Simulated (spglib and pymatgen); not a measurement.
LuInNi4 in F-43m

Space group F-43m (No. 216); a = 6.9170 Å, b = 6.9170 Å, c = 6.9170 Å, α = 90.00°, β = 90.00°, γ = 90.00°

```csv
atom,site,symmetry,x,y,z
Lu,4b,-43m,0.5000,0.5000,0.5000
In,4d,-43m,0.7500,0.7500,0.7500
Ni,16e,.3m,0.1242,0.1242,0.1242
```

Generate every atomic position in the conventional cell.

24 atoms, in fractional coordinates:

```csv
atom,x,y,z
Lu,0.0000,0.0000,0.5000
Lu,0.0000,0.5000,0.0000
Lu,0.5000,0.0000,0.0000
Lu,0.5000,0.5000,0.5000
In,0.2500,0.2500,0.7500
In,0.2500,0.7500,0.2500
In,0.7500,0.2500,0.2500
In,0.7500,0.7500,0.7500
Ni,0.1242,0.1242,0.1242
Ni,0.1242,0.3758,0.3758
Ni,0.1242,0.6242,0.6242
Ni,0.1242,0.8758,0.8758
Ni,0.3758,0.1242,0.3758
Ni,0.3758,0.3758,0.1242
Ni,0.3758,0.6242,0.8758
Ni,0.3758,0.8758,0.6242
Ni,0.6242,0.1242,0.6242
Ni,0.6242,0.3758,0.8758
Ni,0.6242,0.6242,0.1242
Ni,0.6242,0.8758,0.3758
Ni,0.8758,0.1242,0.8758
Ni,0.8758,0.3758,0.6242
Ni,0.8758,0.6242,0.3758
Ni,0.8758,0.8758,0.1242
```

Coordinates from mp-1206270 of the Materials Project (computed, not measured). (spglib and pymatgen; tolerance 0.01 Å.)
